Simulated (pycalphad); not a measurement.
CALPHAD calculation (pycalphad, COST 507 light-alloy database (1999)), 1 atm. No gas phase is included, though pure Al would boil below 2850 K. The data set is of 1999 and partly superseded. Phase fractions are per mole of atoms.

### Question
Give the equilibrium state of W-17.62Al (wt.%) at 2850 K.

### Answer
```
T = 2850.00 K, P = 101325 Pa, N = 1 mol of atoms
G = -211414 J/mol, H = 88458 J/mol, S = 105.22 J/(mol K)  (SER reference)
chemical potentials (J/mol): W -197874, Al -220707
phase             fraction       x(W)      x(Al)
LIQUID              0.9653     0.3875     0.6125
BCC_A2              0.0347     0.9498     0.0502
```

### Question
Give the equilibrium state of W-17.62Al (wt.%) at 1600 K.

### Answer
```
T = 1600.00 K, P = 101325 Pa, N = 1 mol of atoms
G = -92442 J/mol, H = 40374 J/mol, S = 83.01 J/(mol K)  (SER reference)
chemical potentials (J/mol): W -89271, Al -94617
phase             fraction       x(W)      x(Al)
AL7W3               0.8042     0.3000     0.7000
BCC_A2              0.1958     0.8464     0.1536
```

Database names, with the compositions (at.%) that they take in these runs: AL7W3: Al 70 W 30. BCC_A2 is bcc.
